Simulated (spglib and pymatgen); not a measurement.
# ScSiNi: one structure

Given:

```
CELL_PARAMETERS angstrom
      6.42239     0.00000     0.00000
      0.00000     3.99321     0.00000
      0.00000     0.00000     6.90694
ATOMIC_POSITIONS crystal
  Sc 0.00743 0.75000 0.20258
  Sc 0.99257 0.25000 0.79742
  Sc 0.49257 0.25000 0.70258
  Sc 0.50743 0.75000 0.29742
  Si 0.30128 0.25000 0.09404
  Si 0.69872 0.75000 0.90596
  Si 0.19872 0.75000 0.59404
  Si 0.80128 0.25000 0.40596
  Ni 0.68219 0.25000 0.07785
  Ni 0.31781 0.75000 0.92215
  Ni 0.81781 0.75000 0.57785
  Ni 0.18219 0.25000 0.42215
```

Task: Find the space group, the conventional cell and the occupied Wyckoff positions.

Result: Orthorhombic, point group mmm, Pearson symbol oP12; the primitive cell holds 12 atoms. Sites, in one of the equivalent choices of origin:

Space group Pnma (No. 62); a = 6.422 Å, b = 3.993 Å, c = 6.907 Å, α = β = γ = 90.00°

```csv
atom,site,symmetry,x,y,z
Sc,4c,.m.,0.0074,0.7500,0.2026
Si,4c,.m.,0.3013,0.2500,0.0940
Ni,4c,.m.,0.1822,0.2500,0.4221
```

Coordinates from mp-22426 of the Materials Project (computed, not measured). Worked out with spglib and pymatgen to 0.01 Å.
